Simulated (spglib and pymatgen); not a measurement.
Space group R-3m, hexagonal axes (No. 166); a = b = 3.347 Å, c = 18.483 Å, α = β = 90.00°, γ = 120.00°

```tsv
atom	site	symmetry	x	y	z
K	3a	-3m	0.0000	0.0000	0.0000
Lu	3b	-3m	0.0000	0.0000	0.5000
O	6c	3m	0.0000	0.0000	0.2273
```

Question: With the formal charges K +1, Lu +3, O -2, give the electrostatic site potentials and the Ewald energy per formula unit.

Answer: Ewald energy -95.06 eV per KLuO2 (-9172 kJ/mol). Potentials: K (3a) -10.78 V, Lu (3b) -30.67 V, O (6c) 21.84 V (zero of potential: the cell average). This is the point-charge term alone, without repulsion, polarisation or covalency.

Coordinates from mp-1178135 of the Materials Project (computed, not measured). Analysis: spglib and pymatgen, 0.01 Å.
